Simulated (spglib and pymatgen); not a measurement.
```cif
data_O16Sb4Sm4
_chemical_formula_sum 'Sm4 Sb4 O16'
_space_group_name_H-M_alt 'P21/c'
_space_group_IT_number 14
_space_group_name_Hall '-P 2ybc'
_cell_length_a 7.64035
_cell_length_b 5.44943
_cell_length_c 7.59242
_cell_angle_alpha 90.000
_cell_angle_beta 99.677
_cell_angle_gamma 90.000
loop_
_space_group_symop_operation_xyz
  'x, y, z'
  '-x, -y, -z'
  '-x, y+1/2, -z+1/2'
  'x, -y+1/2, z+1/2'
loop_
_atom_site_label
_atom_site_type_symbol
_atom_site_symmetry_multiplicity
_atom_site_Wyckoff_symbol
_atom_site_fract_x
_atom_site_fract_y
_atom_site_fract_z
_atom_site_occupancy
Sm1 Sm 4 e 0.14751 0.22556 0.39582 1
Sb1 Sb 4 e 0.66309 0.23083 0.30362 1
O1 O 4 e 0.11852 0.52224 0.17311 1
O2 O 4 e 0.66802 0.36712 0.05764 1
O3 O 4 e 0.17350 0.50006 0.62565 1
O4 O 4 e 0.43731 0.40943 0.30177 1
```

**Question.** With the formal charges Sm +3, Sb +5, O -2, give the electrostatic site potentials and the Ewald energy per formula unit.

**Answer.** Ewald energy -272.63 eV per SmSbO4 (-26305 kJ/mol). Potentials: Sm (4e) -31.57 V, Sb (4e) -51.62 V, O (4e at 0.119, 0.522, 0.173) 22.29 V, O (4e at 0.668, 0.367, 0.058) 25.79 V, O (4e at 0.173, 0.500, 0.626) 22.38 V, O (4e at 0.437, 0.409, 0.302) 25.77 V (zero of potential: the cell average). This is the point-charge term alone, without repulsion, polarisation or covalency.

Structure: Materials Project mp-13196, relaxed with DFT. Analysis: spglib and pymatgen, 0.01 Å.
